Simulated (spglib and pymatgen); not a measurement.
```cif
data_Bi12Fe12O36
_chemical_formula_sum 'Fe12 Bi12 O36'
_space_group_name_H-M_alt 'C2/m'
_space_group_IT_number 12
_space_group_name_Hall '-C 2y'
_cell_length_a 17.88712
_cell_length_b 7.94479
_cell_length_c 5.61153
_cell_angle_alpha 90.000
_cell_angle_beta 107.952
_cell_angle_gamma 90.000
loop_
_space_group_symop_operation_xyz
  'x, y, z'
  '-x, -y, -z'
  '-x, y, -z'
  'x, -y, z'
  'x+1/2, y+1/2, z'
  '-x+1/2, -y+1/2, -z'
  '-x+1/2, y+1/2, -z'
  'x+1/2, -y+1/2, z'
loop_
_atom_site_label
_atom_site_type_symbol
_atom_site_symmetry_multiplicity
_atom_site_Wyckoff_symbol
_atom_site_fract_x
_atom_site_fract_y
_atom_site_fract_z
_atom_site_occupancy
Fe1 Fe 4 f 0.25000 0.25000 0.50000 1
Fe2 Fe 8 j 0.41670 0.24650 0.15850 1
Bi1 Bi 4 i 0.24890 0.00000 0.02970 1
Bi2 Bi 4 i 0.08260 0.50000 0.38050 1
Bi3 Bi 4 i 0.08490 0.00000 0.37490 1
O1 O 4 i 0.38430 0.00000 0.18860 1
O2 O 4 g 0.00000 0.28740 0.00000 1
O3 O 8 j 0.18200 0.23140 0.12840 1
O4 O 8 j 0.15170 0.20980 0.59630 1
O5 O 4 h 0.50000 0.17950 0.50000 1
O6 O 4 i 0.05680 0.00000 0.74550 1
O7 O 4 i 0.26900 0.00000 0.45590 1
```

Problem. Treat the ions as point charges Fe +3, Bi +3, O -2: what are the Madelung potentials and the lattice sum per formula unit?

Solution. Ewald energy -162.82 eV per FeBiO3 (-15710 kJ/mol). Potentials: Fe (4f) -36.06 V, Fe (8j) -35.36 V, Bi (4i at 0.249, 0.000, 0.030) -29.18 V, Bi (4i at 0.083, 0.500, 0.381) -29.45 V, Bi (4i at 0.085, 0.000, 0.375) -28.31 V, O (4i at 0.384, 0.000, 0.189) 21.41 V, O (4g) 22.93 V, O (8j at 0.182, 0.231, 0.128) 22.25 V, O (8j at 0.152, 0.210, 0.596) 21.62 V, O (4h) 21.24 V, O (4i at 0.057, 0.000, 0.746) 22.73 V, O (4i at 0.269, 0.000, 0.456) 21.84 V (zero of potential: the cell average). This is the point-charge term alone, without repulsion, polarisation or covalency.

Structure: Materials Project mp-1193035, relaxed with DFT. By spglib and pymatgen, symprec 0.01 Å.
